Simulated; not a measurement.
DFT, PBE, plane waves, the program's default PAW files: diamond-structure Si with a vacancy, atoms displaced (Si215), unrelaxed at the host's lattice constant, 215 atoms. Basis and mesh were picked for this test and aren't claimed converged.

cell: 16.29, 16.29, 16.29 Å; 90, 90, 90°
distance to the nearest atom: 2.23 to 2.37 Å
task: single point
k mesh: 1×1×1
hamiltonian.xc: pbe
kind of files: paw
scf.occupations.method: gaussian
scf.occupations.width: 0.05 eV
output.forces: true
accuracy: medium (default)
basis.precision: auto (default)
basis.xc_grid: 2 (default)
scf.eigensolver.kind: auto (default)
scf.mixing.algorithm: auto (default)
scf.mixing.preconditioner: auto (default)
scf.convergence.dr2_threshold: 1e-06 (default)
scf.lower_state_search: light (default)
k-points after symmetry: 1
bands at the start: 645
electrons: 860
plane waves at Γ: 84727
cutoff (eV): 420
FFT grid: 120×120×120
symmetry operations: 1

Machine: one whole node, Arm Neoverse V2, 96 cores on 1 socket, no SMT, 1 L3 cache group.

Times are wall-clock medians of two to five repeats, from the common launch until the last copy ends, with nothing else on the machine. Unless noted, each process is bound to its own block of adjacent cores. Build: release build for Arm (Neoverse V2), one process with threads. Other compilers and libraries give other times. Scratch files lie in a memory file system.

Ways to fill 88 cores (the node offers 329 GiB):
- 2 copies of 44 threads, --max-ram 122880MiB
- 88 threads, --max-ram 200GiB
- 4 copies of 22 threads, --max-ram 61440MiB
- 11 copies of 8 threads, --max-ram 21504MiB
- 8 copies of 11 threads, --max-ram 30720MiB

Problem. For throughput over a long queue of such jobs, how should the node be filled?

Solution. 11 copies of 8 threads, --max-ram 21504MiB: 920 jobs an hour; within 8 % of it: 8 copies of 11 threads, --max-ram 30720MiB. At the low end 88 threads, --max-ram 200GiB gives 620. The best is the narrowest job tried, and narrower ones have no timing here. One job is done soonest with 88 threads, --max-ram 200GiB (5.8 s against 43 s).

```tsv
way	time till all copies end	jobs an hour	memory in all, scratch files included
11 copies of 8 threads, --max-ram 21504MiB	43 s	920	68 GiB
8 copies of 11 threads, --max-ram 30720MiB	32 s	890	50 GiB
4 copies of 22 threads, --max-ram 61440MiB	17 s	850	27 GiB
2 copies of 44 threads, --max-ram 122880MiB	9.5 s	760	14 GiB
88 threads, --max-ram 200GiB	5.8 s	620	8.4 GiB
```

Keys are those of the program.
